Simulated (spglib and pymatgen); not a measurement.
**HfSb2 in P4/nmm**

Space group P4/nmm, origin choice 1 (No. 129); a = 4.123 Å, b = 4.123 Å, c = 8.534 Å, α = 90.00°, β = 90.00°, γ = 90.00°

| atom | site | symmetry | x | y | z |
|---|---|---|---|---|---|
| Hf | 2c | 4mm | 0.5000 | 0.0000 | 0.2653 |
| Sb | 2c | 4mm | 0.0000 | 0.5000 | 0.3819 |
| Sb | 2a | -4m2 | 0.0000 | 0.0000 | 0.0000 |

### Question
Expand the sites to the full conventional cell.

### Answer
6 atoms, in fractional coordinates:

```
atom       x       y       z
----  ------  ------  ------
Hf    0.0000  0.5000  0.7347
Hf    0.5000  0.0000  0.2653
Sb    0.0000  0.5000  0.3819
Sb    0.5000  0.0000  0.6181
Sb    0.0000  0.0000  0.0000
Sb    0.5000  0.5000  0.0000
```

The structure is the DFT-relaxed one (GGA, GGA+U or r2SCAN) of Materials Project entry mp-1018717. Worked out with spglib and pymatgen to 0.01 Å.
